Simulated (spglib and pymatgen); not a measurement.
Space group Fdd2 (No. 43); a = 8.680 Å, b = 20.407 Å, c = 6.377 Å, α = 90.00°, β = 90.00°, γ = 90.00°

| atom | site | symmetry | x | y | z |
|---|---|---|---|---|---|
| V | 16b | 1 | 0.0973 | 0.1997 | 0.5148 |
| Cu | 16b | 1 | 0.3762 | 0.0870 | 0.2462 |
| O | 8a | ..2 | 0.0000 | 0.0000 | 0.3520 |
| O | 16b | 1 | 0.1548 | 0.1609 | 0.2913 |
| O | 16b | 1 | 0.0583 | 0.1426 | 0.7153 |
| O | 16b | 1 | 0.1973 | 0.0009 | 0.7239 |

Task: With the formal charges V +5, Cu +2, O -2, give the electrostatic site potentials and the Ewald energy per formula unit.

Result: Ewald energy -509.95 eV per V2Cu2O7 (-49203 kJ/mol). Potentials: V (16b) -52.67 V, Cu (16b) -27.51 V, O (8a) 32.10 V, O (16b at 0.155, 0.161, 0.291) 26.66 V, O (16b at 0.058, 0.143, 0.715) 26.55 V, O (16b at 0.197, 0.001, 0.724) 26.52 V (zero of potential: the cell average). This is the point-charge term alone, without repulsion, polarisation or covalency.

The structure is the DFT-relaxed one (GGA, GGA+U or r2SCAN) of Materials Project entry mp-505508. Worked out with spglib and pymatgen to 0.01 Å.
